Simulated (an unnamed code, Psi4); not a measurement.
The unnamed code was given this input:
Input for the unnamed code:
```yaml
crystal:
  periodic: [false, false, false]
  atoms:
    - {symbol: C, position_ang: [-1.11686068, 0.91448982, -0.18267305]}
    - {symbol: C, position_ang: [-0.00600462, -0.10553909, -0.23022074]}
    - {symbol: C, position_ang: [1.42178445, 0.38014405, 0.02525684]}
    - {symbol: O, position_ang: [-0.23004934, -1.29325109, 0.38519967]}
    - {symbol: H, position_ang: [-0.85733112, 1.80854267, -0.74313154]}
    - {symbol: H, position_ang: [-1.30269267, 1.20090080, 0.85824662]}
    - {symbol: H, position_ang: [-2.06150487, 0.52287621, -0.56590955]}
    - {symbol: H, position_ang: [0.10248991, -0.34324818, -1.33571515]}
    - {symbol: H, position_ang: [1.48797609, 0.65481127, 1.08373012]}
    - {symbol: H, position_ang: [2.15372029, -0.41439145, -0.12331973]}
    - {symbol: H, position_ang: [1.67146351, 1.23495232, -0.59517657]}
    - {symbol: H, position_ang: [-1.14724139, -1.45300350, 0.66550005]}
basis:
  gaussian:
    orbitals: cc-pVDZ
hamiltonian:
  xc: r2scan
total_charge: 1
magnetization: {spin_polarized: true, initial_magnetization: 1}
accuracy: high
```

### Question
Convert this to an input for Psi4.

### Answer
This is not unique; one that fits is 
```
memory 2 GB

molecule mol {
1 2
  C    -1.116861    0.914490   -0.182673
  C    -0.006005   -0.105539   -0.230221
  C     1.421784    0.380144    0.025257
  O    -0.230049   -1.293251    0.385200
  H    -0.857331    1.808543   -0.743132
  H    -1.302693    1.200901    0.858247
  H    -2.061505    0.522876   -0.565910
  H     0.102490   -0.343248   -1.335715
  H     1.487976    0.654811    1.083730
  H     2.153720   -0.414391   -0.123320
  H     1.671464    1.234952   -0.595177
  H    -1.147241   -1.453003    0.665500
}

set basis cc-pvdz
set reference uks
set scf_type pk
set puream true
set d_convergence 1e-8
set dft_radial_points 99
set dft_spherical_points 590

energy('r2scan')
print_variables()
```

Both were run: the unnamed code gave -193.896122 Eh and Psi4 -193.896131 Eh, 0.009 mEh apart.
